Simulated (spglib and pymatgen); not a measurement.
Na(FeSb3)4: a form to analyse

An unreduced description of a crystal follows.

```yaml
crystal:
  lattice:
    - [-4.59110, 4.59110, 4.59110]
    - [0.00000, -9.18220, 0.00000]
    - [9.18220, 0.00000, 0.00000]
  atoms:
    - { symbol: Fe, position: [0.60875, 0.73396, 0.58606] }
    - { symbol: Fe, position: [0.60875, 0.23396, 0.08606] }
    - { symbol: Fe, position: [0.60875, 0.73396, 0.08606] }
    - { symbol: Fe, position: [0.60875, 0.23396, 0.58606] }
    - { symbol: Na, position: [0.10875, 0.23396, 0.58606] }
    - { symbol: Sb, position: [0.10875, 0.56978, 0.42684] }
    - { symbol: Sb, position: [0.78039, 0.41056, 0.92188] }
    - { symbol: Sb, position: [0.10875, 0.56978, 0.74528] }
    - { symbol: Sb, position: [0.79031, 0.07474, 0.09102] }
    - { symbol: Sb, position: [0.42719, 0.39318, 0.08110] }
    - { symbol: Sb, position: [0.43711, 0.73892, 0.25024] }
    - { symbol: Sb, position: [0.43711, 0.05736, 0.25024] }
    - { symbol: Sb, position: [0.10875, 0.89814, 0.74528] }
    - { symbol: Sb, position: [0.79031, 0.07474, 0.76266] }
    - { symbol: Sb, position: [0.42719, 0.39318, 0.40946] }
    - { symbol: Sb, position: [0.10875, 0.89814, 0.42684] }
    - { symbol: Sb, position: [0.78039, 0.72900, 0.92188] }
```

**Question.** Find the space group, the conventional cell and the occupied Wyckoff positions.

**Answer.** Cubic, point group m-3, Pearson symbol cI34; the primitive cell holds 17 atoms. Sites, in one of the equivalent choices of origin:

Space group Im-3 (No. 204); a = 9.182 Å, b = 9.182 Å, c = 9.182 Å, α = 90.00°, β = 90.00°, γ = 90.00°

```tsv
atom	site	symmetry	x	y	z
Na	2a	m-3.	0.0000	0.0000	0.0000
Fe	8c	.-3.	0.2500	0.2500	0.2500
Sb	24g	m..	0.0000	0.1592	0.3358
```

Structure: Materials Project mp-19844, relaxed with DFT. By spglib and pymatgen, symprec 0.01 Å.
